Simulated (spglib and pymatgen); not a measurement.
# Ce$_{2}$In$_{8}$Rh: a form to analyse

```yaml
crystal:
  lattice:
    - [4.70507, 0.00000, 0.00000]
    - [0.00000, 4.70507, 0.00000]
    - [0.00000, 0.00000, 12.22476]
  atoms:
    - { symbol: Ce, position: [0.00000, 0.00000, 0.30752] }
    - { symbol: Ce, position: [0.00000, 0.00000, 0.69248] }
    - { symbol: In, position: [0.00000, 0.50000, 0.12029] }
    - { symbol: In, position: [0.00000, 0.50000, 0.87971] }
    - { symbol: In, position: [0.50000, 0.00000, 0.12029] }
    - { symbol: In, position: [0.50000, 0.00000, 0.87971] }
    - { symbol: In, position: [0.50000, 0.50000, 0.30694] }
    - { symbol: In, position: [0.50000, 0.50000, 0.69306] }
    - { symbol: In, position: [0.00000, 0.50000, 0.50000] }
    - { symbol: In, position: [0.50000, 0.00000, 0.50000] }
    - { symbol: Rh, position: [0.00000, 0.00000, 0.00000] }
```

Question: Write the same structure as an XYZ file.

Answer: 
```xyz
11
Lattice="4.7051 0.0000 0.0000 0.0000 4.7051 0.0000 0.0000 0.0000 12.2248" Properties=species:S:1:pos:R:3 pbc="T T T"
Ce     0.0000     0.0000     3.7594
Ce     0.0000     0.0000     8.4654
In     0.0000     2.3525     1.4705
In     0.0000     2.3525    10.7542
In     2.3525     0.0000     1.4705
In     2.3525     0.0000    10.7542
In     2.3525     2.3525     3.7523
In     2.3525     2.3525     8.4725
In     0.0000     2.3525     6.1124
In     2.3525     0.0000     6.1124
Rh     0.0000     0.0000     0.0000
```

The structure is the DFT-relaxed one (GGA, GGA+U or r2SCAN) of Materials Project entry mp-1206465. Worked out with spglib and pymatgen to 0.01 Å.
